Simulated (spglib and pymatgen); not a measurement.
This cell was written in a non-standard basis with a shifted origin.

```cif
data_Ce2Se6Yb2
_chemical_formula_sum 'Ce2 Se6 Yb2'
_space_group_name_H-M_alt 'P 1'
_space_group_IT_number 1
_cell_length_a 10.47030
_cell_length_b 7.22467
_cell_length_c 12.06384
_cell_angle_alpha 53.211
_cell_angle_beta 47.585
_cell_angle_gamma 96.180
loop_
_space_group_symop_operation_xyz
  'x, y, z'
loop_
_atom_site_label
_atom_site_type_symbol
_atom_site_fract_x
_atom_site_fract_y
_atom_site_fract_z
_atom_site_occupancy
Ce1 Ce 0.56108 0.36594 0.00225 1
Ce2 Ce 0.06376 0.37398 0.99957 1
Se1 Se 0.20648 0.30214 0.35685 1
Se2 Se 0.66273 0.99103 0.58046 1
Se3 Se 0.66273 0.35075 0.22074 1
Se4 Se 0.96211 0.38917 0.78108 1
Se5 Se 0.41836 0.43778 0.64497 1
Se6 Se 0.96211 0.74889 0.42136 1
Yb1 Yb 0.31242 0.36996 0.50091 1
Yb2 Yb 0.31242 0.86996 0.00091 1
```

Problem. Reduce this cell to its standard setting and name the space group.

Solution. Orthorhombic, point group mmm, Pearson symbol oS20; the primitive cell holds 10 atoms. Sites, in one of the equivalent choices of origin:

Space group Cmcm (No. 63); a = 4.0357 Å, b = 13.8743 Å, c = 9.6613 Å, α = β = γ = 90.00°

```csv
atom,site,symmetry,x,y,z
Yb,4a,2/m..,0.0000,0.0000,0.0000
Ce,4c,m2m,0.0000,0.2487,0.7500
Se,4c,m2m,0.0000,0.1059,0.2500
Se,8f,m..,0.0000,0.3503,0.0701
```

Structure: Materials Project mp-20764, relaxed with DFT. By spglib and pymatgen, symprec 0.01 Å.
